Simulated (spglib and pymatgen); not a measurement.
Simulated powder pattern, Cu Kα, λ = 1.54184 Å (kinematic, ideal powder, no thermal factors, no anomalous dispersion; the 14 strongest lines at most, above 1 %, up to 2θ = 90°):

```tsv
2θ (°)	I/Imax (%)
13.29	37
20.10	22
20.23	23
22.03	18
26.77	13
30.08	100
30.17	19
31.80	16
34.53	23
35.34	18
36.06	12
45.18	17
46.96	19
48.07	25
```

**Question.** To which candidate does the pattern belong?
(A) SbSI, Pnma (No. 62), a = 8.8445 Å, b = 4.1020 Å, c = 10.5093 Å, α = β = γ = 90.00°
(B) SbSBr, Pna2₁ (No. 33), a = 8.7810 Å, b = 10.2209 Å, c = 4.0141 Å, α = β = γ = 90.00°
(C) Rb2SbBr6, Fm-3m (No. 225), a = b = c = 10.7588 Å, α = β = γ = 90.00°
(D) Nb(SBr)2, C2/m (No. 12), a = 6.6644 Å, b = 11.4504 Å, c = 7.1535 Å, α = γ = 90.00°, β = 109.52°

**Answer.** B, SbSBr, Pna2₁ (No. 33), a = 8.7810 Å, b = 10.2209 Å, c = 4.0141 Å, α = β = γ = 90.00°

Other candidates: Nb(SBr)2, DFT-relaxed, Materials Project mp-1079264; Rb2SbBr6, DFT-relaxed, Materials Project mp-866668; SbSI, DFT-relaxed, Materials Project mp-23041.

Coordinates from mp-1103194 of the Materials Project (computed, not measured). By spglib and pymatgen, symprec 0.01 Å.
